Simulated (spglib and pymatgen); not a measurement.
Film: Y2MgNi2, P4/mbm (No. 127), a = b = 7.3361 Å, c = 3.7459 Å, α = β = γ = 90.00°.

Substrate: GaN, P6₃mc (No. 186), a = b = 3.1889 Å, c = 5.1924 Å, α = β = 90.00°, γ = 120.00°; face (100).

Q: How well do low-index faces of Y2MgNi2 match GaN (100)? Give a small common cell within about 3 % in length and 1 % in angle.

A: This is not unique; one that fits is lattice matching after Zur and McGill, cells up to 250 Å², about 3 % in length and 1 % in angle, strain as put on the film; geometry alone, chemistry at the interface ignored.

```csv
film face,film meshes,substrate meshes,area (Å²),side 1 (Å),side 2 (Å),angle (°),strain 1 (%),strain 2 (%)
(001),3,10,165.6,10.38,16.77,72.0,+0.1,+2.2
(100),6,10,165.6,10.38,16.77,72.0,-1.0,+1.8
(110),5,12,198.7,10.38,19.13,90.0,+0.1,+2.2
(101),none,–,–,–,–,–,–,–
```

GaN: The structure is the DFT-relaxed one (GGA, GGA+U or r2SCAN) of Materials Project entry mp-804.

Coordinates from mp-754185 of the Materials Project (computed, not measured). Analysis: spglib and pymatgen, 0.01 Å.
